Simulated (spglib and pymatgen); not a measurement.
Simulated powder pattern, Cu Kα1, λ = 1.54056 Å (kinematic, ideal powder, no thermal factors, no anomalous dispersion; the 14 strongest lines at most, above 1 %, up to 2θ = 90°):

| 2θ (°) | I/Imax (%) |
|---|---|
| 29.84 | 100 |
| 34.55 | 34 |
| 34.66 | 17 |
| 49.66 | 12 |
| 49.75 | 24 |
| 59.02 | 29 |
| 59.17 | 14 |
| 61.98 | 12 |
| 72.87 | 3.8 |
| 80.67 | 5.9 |
| 80.81 | 12 |
| 83.21 | 5.5 |
| 83.27 | 5.5 |
| 83.47 | 5.4 |

Problem. Which structure gives this pattern?
(A) LaNd3, Pm-3m (No. 221), a = b = c = 5.2380 Å, α = β = γ = 90.00°
(B) PmNd3, P6₃/mmc (No. 194), a = b = 7.5060 Å, c = 5.8754 Å, α = β = 90.00°, γ = 120.00°
(C) LaPm3, I4/mmm (No. 139), a = b = 5.2309 Å, c = 10.3531 Å, α = β = γ = 90.00°
(D) Pm3Nd, I4/mmm (No. 139), a = b = 5.1881 Å, c = 10.3427 Å, α = β = γ = 90.00°

Solution. D, Pm3Nd, I4/mmm (No. 139), a = b = 5.1881 Å, c = 10.3427 Å, α = β = γ = 90.00°

Other candidates: LaPm3, DFT-relaxed, Materials Project mp-1185133; LaNd3, DFT-relaxed, Materials Project mp-1185074; PmNd3, DFT-relaxed, Materials Project mp-1186246.

Structure: Materials Project mp-1186523, relaxed with DFT. Analysis: spglib and pymatgen, 0.01 Å.
